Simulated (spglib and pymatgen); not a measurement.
Space group Cmcm (No. 63); a = 4.4277 Å, b = 27.1725 Å, c = 4.4314 Å, α = β = γ = 90.00°

```csv
atom,site,symmetry,x,y,z
La,4c,m2m,0.0000,0.1705,0.2500
Te,4c,m2m,0.0000,0.0735,0.7500
Te,4c,m2m,0.0000,0.5734,0.2500
Te,4c,m2m,0.0000,0.2950,0.2500
```

### Question
Which lines does a powder of this crystal give with Cu Kα radiation (λ = 1.54184 Å)?

### Answer
Simulated powder pattern, Cu Kα, λ = 1.54184 Å (kinematic, ideal powder, no thermal factors, no anomalous dispersion; the 30 strongest lines at most, above 1 %, up to 2θ = 90°):

```
2θ (°)  I/Imax (%)                hkl
------  ----------  -----------------
6.51           5.7              (020)
13.03          8.1              (040)
19.60          4.5              (060)
26.24           46              (080)
28.17          5.7              (061)
28.69           16              (111)
30.19          100              (131)
30.63           11              (170)
33.01           52              (151)
33.23           13              (081)
36.00           11              (190)
36.87           20              (171)
38.88          6.3           (0 10 1)
40.72           25              (002)
40.76           25              (200)
46.84           18           (1 11 1)
49.09           16              (082)
49.12           16              (280)
51.80          5.0              (172)
53.56          6.8              (281)
54.75          4.6           (1 15 0)
55.47          6.3              (192)
58.98           17              (202)
65.57          9.4           (1 17 1)
65.65           13              (282)
67.66          9.6              (133)
67.71          9.6              (331)
69.25          6.2     (153)+(2 10 2)
69.29          5.9              (351)
78.47          6.7  (1 11 3)+(2 14 2)
```

The structure is the DFT-relaxed one (GGA, GGA+U or r2SCAN) of Materials Project entry mp-1078612. By spglib and pymatgen, symprec 0.01 Å.
